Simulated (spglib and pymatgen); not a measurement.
Data:

```
CELL_PARAMETERS angstrom
      6.32436     0.00000     0.00000
     -3.16218     5.47706     0.00000
      0.00000     0.00000    10.24362
ATOMIC_POSITIONS crystal
  Ba 0.33333 0.66667 0.98126
  Ba 0.66667 0.33333 0.48126
  Yb 0.33333 0.66667 0.36216
  Yb 0.66667 0.33333 0.86216
  Co 0.84928 0.67272 0.17835
  Co 0.32728 0.17657 0.17835
  Co 0.82343 0.15072 0.17835
  Co 0.67272 0.84928 0.67835
  Co 0.17657 0.32728 0.67835
  Co 0.15072 0.82343 0.67835
  Co 0.00000 0.00000 0.97549
  Co 0.00000 0.00000 0.47549
  O  0.89000 0.66780 0.99321
  O  0.33220 0.22221 0.99321
  O  0.77779 0.11000 0.99321
  O  0.66780 0.89000 0.49321
  O  0.22221 0.33220 0.49321
  O  0.11000 0.77779 0.49321
  O  0.00000 0.00000 0.76035
  O  0.00000 0.00000 0.26035
  O  0.49310 0.01488 0.23558
  O  0.98512 0.47823 0.23558
  O  0.52177 0.50690 0.23558
  O  0.01488 0.49310 0.73558
  O  0.47823 0.98512 0.73558
  O  0.50690 0.52177 0.73558
```

**Question.** Reduce this cell to its standard setting and name the space group.

**Answer.** Trigonal, point group 3m, Pearson symbol hP26; the primitive cell holds 26 atoms. Sites, in one of the equivalent choices of origin:

Space group P31c (No. 159); a = b = 6.3244 Å, c = 10.2436 Å, α = β = 90.00°, γ = 120.00°

```json
[
 {"atom": "Ba", "site": "2b", "symmetry": "3..", "x": "0.6667", "y": "0.3333", "z": "0.4813"},
 {"atom": "Yb", "site": "2b", "symmetry": "3..", "x": "0.3333", "y": "0.6667", "z": "0.3622"},
 {"atom": "Co", "site": "6c", "symmetry": "1", "x": "0.3273", "y": "0.1766", "z": "0.1784"},
 {"atom": "Co", "site": "2a", "symmetry": "3..", "x": "0.0000", "y": "0.0000", "z": "0.4755"},
 {"atom": "O", "site": "6c", "symmetry": "1", "x": "0.2222", "y": "0.3322", "z": "0.4932"},
 {"atom": "O", "site": "2a", "symmetry": "3..", "x": "0.0000", "y": "0.0000", "z": "0.2603"},
 {"atom": "O", "site": "6c", "symmetry": "1", "x": "0.4931", "y": "0.0149", "z": "0.2356"}
]
```

The structure is the DFT-relaxed one (GGA, GGA+U or r2SCAN) of Materials Project entry mp-22245. Worked out with spglib and pymatgen to 0.01 Å.
